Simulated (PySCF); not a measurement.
Gas-phase reaction: GeH₂F₂ + GeH₄ → 2 F + Ge₂H₆

Energies from PySCF, thermal terms from the rigid-rotor harmonic-oscillator model, ideal gas at 1 bar. † marks an energy on the PBE0/def2-TZVP geometry and frequencies. CCSD(T) freezes the core. Open shells (unrestricted): F (multiplicity 2, electronic degeneracy 6); the rest are closed-shell singlets. Spin-orbit splitting is ignored; it lowers the true energy and changes the entropy of F. Ge: all electrons, no relativistic terms. GeH₂F₂: computed as isolated molecules; such fragments, hydroxides, amides, oligomers or adducts are transient or little studied in the gas. CCSD(T) isn't extrapolated to the basis-set limit; its ΔH°(298 K) is 730.3 kJ in def2-SVP and 765.3 kJ in def2-TZVPP. The harmonic model lacks anharmonicity and excited electronic states, which grow with temperature; levels with a mode under 35 cm⁻¹ are left out. Internal rotation in Ge₂H₆ is treated as a harmonic vibration of one conformer, which makes the entropy rough.

ΔH° and ΔS° at 298 K: CCSD(T)/def2-SVP† 730 kJ, 126 J/K; HF/def2-TZVP† 552 kJ, 126 J/K; PBE0/def2-QZVP† 762 kJ, 126 J/K.

**Question.** With the heat capacities included, give log10 K (1 bar) at 600, 1600, 1800, 2000, 2500 K from CCSD(T)/def2-SVP†, HF/def2-TZVP†, PBE0/def2-QZVP†.

**Answer.** 
```tsv
T (K)	CCSD(T)/def2-SVP†	HF/def2-TZVP†	PBE0/def2-QZVP†
600	-56.8	-41.3	-59.6
1600	-16.6	-10.7	-17.6
1800	-13.8	-8.7	-14.8
2000	-11.7	-7.0	-12.5
2500	-7.7	-4.0	-8.4
```
